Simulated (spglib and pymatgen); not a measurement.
```
CELL_PARAMETERS angstrom
     -2.80768     2.80768     9.29776
      2.80768    -2.80768     9.29776
      2.80768     2.80768    -9.29776
ATOMIC_POSITIONS crystal
  Cu 0.49999 0.99951 0.00000
  Cu 0.99951 0.99951 0.49952
  Cu 0.99951 0.49999 0.00000
  Cu 0.49999 0.49999 0.50048
  Bi 0.93801 0.93801 0.00000
  Bi 0.56632 0.06632 0.50000
  Bi 0.06632 0.56632 0.50000
  Pb 0.42393 0.42393 0.00000
  Se 0.66657 0.66657 0.00000
  Se 0.16804 0.16804 0.00000
  Se 0.33047 0.83047 0.50000
  Se 0.83047 0.33047 0.50000
  O  0.24701 0.75843 0.00000
  O  0.75843 0.75843 0.51142
  O  0.75843 0.24701 0.00000
  O  0.24701 0.24701 0.48858
```

### Question
Convert this structure to an XYZ file.

### Answer

```xyz
16
Lattice="-2.8077 2.8077 9.2978 2.8077 -2.8077 9.2978 2.8077 2.8077 -9.2978" Properties=species:S:1:pos:R:3 pbc="T T T"
Cu     1.4025    -1.4025    13.9420
Cu     1.4025     1.4025    13.9420
Cu    -1.4025     1.4025    13.9420
Cu     1.4052     1.4052     4.6442
Bi     0.0000     0.0000    17.4428
Bi     0.0000     2.8077     1.2333
Bi     2.8077     0.0000     1.2333
Pb     0.0000     0.0000     7.8832
Se     0.0000     0.0000    12.3952
Se     0.0000     0.0000     3.1248
Se     2.8077     0.0000     6.1453
Se     0.0000     2.8077     6.1453
O      1.4359    -1.4359     9.3483
O      1.4359     1.4359     9.3483
O     -1.4359     1.4359     9.3483
O      1.3718     1.3718     0.0506
```

Coordinates from mp-1225836 of the Materials Project (computed, not measured). By spglib and pymatgen, symprec 0.01 Å.
